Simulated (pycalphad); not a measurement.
CALPHAD calculation (pycalphad, COST 507 light-alloy database (1999)), 1 atm. The database dates from 1999; later assessments differ in places, in temperatures and in the compounds included. Diffusion is slow at the low end, where real alloys seldom reach equilibrium.

Molar enthalpy of Fe-2.41Ti (at.%) in equilibrium (SER reference):

| T (K) | H (kJ/mol) | phases |
|---|---|---|
| 2150 | 86.27 | liquid |
| 2075 | 82.82 | liquid |
| 2000 | 79.37 | liquid |
| 1925 | 75.92 | liquid |
| 1850 | 72.47 | liquid |
| 1775 | 68.22 | liquid + bcc |
| 1700 | 52.60 | bcc |
| 1625 | 49.60 | bcc |
| 1550 | 46.63 | bcc |
| 1475 | 43.70 | bcc |
| 1400 | 40.78 | bcc |
| 1325 | 37.87 | bcc |
| 1250 | 34.93 | bcc |
| 1175 | 31.93 | bcc |
| 1100 | 28.80 | bcc |
| 1025 | 25.29 | bcc + LAVES_C14 |
| 950 | 20.83 | bcc + LAVES_C14 |
| 875 | 17.16 | bcc + LAVES_C14 |
| 800 | 13.96 | bcc + LAVES_C14 |
| 725 | 11.08 | bcc + LAVES_C14 |
| 650 | 8.44 | bcc + LAVES_C14 |
| 575 | 6.00 | bcc + LAVES_C14 |
| 500 | 3.72 | bcc + LAVES_C14 |

Cooling from 1850 K to 1700 K, across the freezing range, releases 19.9 kJ/mol, or 357 J/g. The slope is 46 J/(mol K) in the liquid and 40 J/(mol K) just below the solidus, where it includes any heat of precipitation. Liquidus 1776 K, solidus 1729 K. Changes were sought between steps of 75 K, so a narrower field can be missed.

Database names, with the compositions (at.%) that they take in these runs: LAVES_C14: Fe 67-71 Ti 29-33.
